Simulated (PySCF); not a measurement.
Gas-phase reaction: P4 + 3 O2 + 2 H2O → 4 HPO2

Method: PySCF energies plus ideal-gas RRHO corrections (1 bar). † marks an energy on the PBE0/def2-TZVP geometry and frequencies; other levels use their own. MP2 and CCSD(T) freeze the core. Open shells (unrestricted): O2 (multiplicity 3); the rest are closed-shell singlets. HPO2: computed as isolated molecules; such fragments, hydroxides, amides, oligomers or adducts are transient or little studied in the gas. MP2 isn't extrapolated to the basis-set limit. CCSD(T) isn't extrapolated to the basis-set limit.

PBE/def2-SVP gives ΔH°(298 K) = -1106 kJ.

Task: What do MP2/def2-TZVPP†, LDA/def2-TZVP†, CCSD(T)/def2-SVP† give?

Result: MP2/def2-TZVPP†: -1425 kJ; LDA/def2-TZVP†: -1418 kJ; CCSD(T)/def2-SVP†: -1158 kJ. For scale, ΔH°(298 K) is -1106 kJ at this level, -1433 kJ at ωB97M-V/def2-TZVP†, and runs from -2354 to -1067 kJ over the 20 levels computed († marks an energy on the PBE0/def2-TZVP geometry).
